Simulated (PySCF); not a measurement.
Gas-phase reaction: SiCl3 + SiCl + O2 = 2 SiOCl2

Method: PySCF energies plus ideal-gas RRHO corrections (1 bar). † marks an energy on the PBE0/def2-TZVP geometry and frequencies; other levels use their own. MP2 and CCSD(T) freeze the core. 6-31G* has spherical d functions here. Open shells (unrestricted): SiCl3 (multiplicity 2), SiCl (multiplicity 2, electronic degeneracy 4), O2 (multiplicity 3); the rest are closed-shell singlets. Spin-orbit splitting is ignored; it lowers the true energy and changes the entropy of SiCl. B3LYP is the form with VWN-RPA correlation. SiOCl2: computed as isolated molecules; such fragments, hydroxides, amides, oligomers or adducts are transient or little studied in the gas. MP2 isn't extrapolated to the basis-set limit; its ΔH°(298 K) is -682.5 kJ in def2-SVP and -783.7 kJ in def2-TZVPP. CCSD(T) isn't extrapolated to the basis-set limit; its ΔH°(298 K) is -625.5 kJ in def2-SVP and -720.6 kJ in def2-TZVPP. The harmonic model lacks anharmonicity and excited electronic states, which grow with temperature; levels with a mode under 35 cm⁻¹ are left out.

ΔH° and ΔS° at 298 K: B3LYP/6-31G* -615 kJ, -160 J/K; CCSD(T)/def2-SVP† -625 kJ, -160 J/K; HF/def2-TZVP† -534 kJ, -160 J/K; M06-2X/def2-TZVP† -700 kJ, -160 J/K; MP2/def2-SVP† -682 kJ, -160 J/K.

Problem. With the heat capacities included, give log10 K (1 bar) at 600, 800, 1400, 1800, 2000 K from B3LYP/6-31G*, CCSD(T)/def2-SVP†, HF/def2-TZVP†, M06-2X/def2-TZVP†, MP2/def2-SVP†.

Solution. 
| T (K) | B3LYP/6-31G* | CCSD(T)/def2-SVP† | HF/def2-TZVP† | M06-2X/def2-TZVP† | MP2/def2-SVP† |
|---|---|---|---|---|---|
| 600 | 45.1 | 46.1 | 38.1 | 52.6 | 51.0 |
| 800 | 31.8 | 32.5 | 26.5 | 37.3 | 36.2 |
| 1400 | 14.7 | 15.0 | 11.6 | 17.8 | 17.2 |
| 1800 | 9.6 | 9.9 | 7.3 | 12.1 | 11.6 |
| 2000 | 7.9 | 8.1 | 5.7 | 10.1 | 9.6 |
